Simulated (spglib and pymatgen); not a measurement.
Film: Ba2LuMoO6, Fm-3m (No. 225), a = b = c = 8.4133 Å, α = β = γ = 90.00°.

Substrate: TiO2, P4₂/mnm (No. 136), a = b = 4.5998 Å, c = 2.9592 Å, α = β = γ = 90.00°; face (001).

Question: How well do low-index faces of Ba2LuMoO6 match TiO2 (001)? Give a small common cell within about 3 % in length and 1 % in angle.

Answer: This is not unique; one that fits is lattice matching after Zur and McGill, cells up to 250 Å², about 3 % in length and 1 % in angle, strain as put on the film; geometry alone, chemistry at the interface ignored.

```tsv
film face	film meshes	substrate meshes	area (Å²)	side 1 (Å)	side 2 (Å)	angle (°)	strain 1 (%)	strain 2 (%)
(001)	5	8	169.3	13.01	13.01	90.0	-2.2	-2.2
(110)	none	–	–	–	–	–	–	–
(111)	none	–	–	–	–	–	–	–
(211)	none	–	–	–	–	–	–	–
```

TiO2: Coordinates from mp-2657 of the Materials Project (computed, not measured).

Structure: Materials Project mp-1205836, relaxed with DFT. (spglib and pymatgen; tolerance 0.01 Å.)
